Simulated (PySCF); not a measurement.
Gas-phase reaction: CH3NH2 + 4 CN = 5 HNC

Method: PySCF energies plus ideal-gas RRHO corrections (1 bar). † marks an energy on the PBE0/def2-TZVP geometry and frequencies; other levels use their own. 6-31G* has spherical d functions here. Open shells (unrestricted): CN (multiplicity 2); the rest are closed-shell singlets. B3LYP is the form with VWN-RPA correlation. The harmonic model lacks anharmonicity and excited electronic states, which grow with temperature; levels with a mode under 35 cm⁻¹ are left out. Internal rotation in CH3NH2 is treated as a harmonic vibration of one conformer, which makes the entropy rough.

ΔH° and ΔS° at 298 K: B3LYP/6-31G* -748 kJ, -22 J/K; BLYP/def2-TZVP† -762 kJ, -25 J/K; M06-2X/def2-TZVP† -874 kJ, -25 J/K; PBE/def2-SVP -748 kJ, -30 J/K; PBE/def2-TZVP† -745 kJ, -25 J/K; PBE0/def2-SVP† -817 kJ, -25 J/K.

### Question
With the heat capacities included, give log10 K (1 bar) at 600, 1200, 1400, 1600, 2000 K from B3LYP/6-31G*, BLYP/def2-TZVP†, M06-2X/def2-TZVP†, PBE/def2-SVP, PBE/def2-TZVP†, PBE0/def2-SVP†.

### Answer
```csv
T (K),B3LYP/6-31G*,BLYP/def2-TZVP†,M06-2X/def2-TZVP†,PBE/def2-SVP,PBE/def2-TZVP†,PBE0/def2-SVP†
600,64.3,65.4,75.1,63.8,63.9,70.2
1200,32.4,32.8,37.7,31.8,32.1,35.2
1400,27.9,28.2,32.4,27.3,27.6,30.3
1600,24.5,24.8,28.4,23.9,24.2,26.6
2000,19.8,19.9,22.9,19.1,19.5,21.4
```
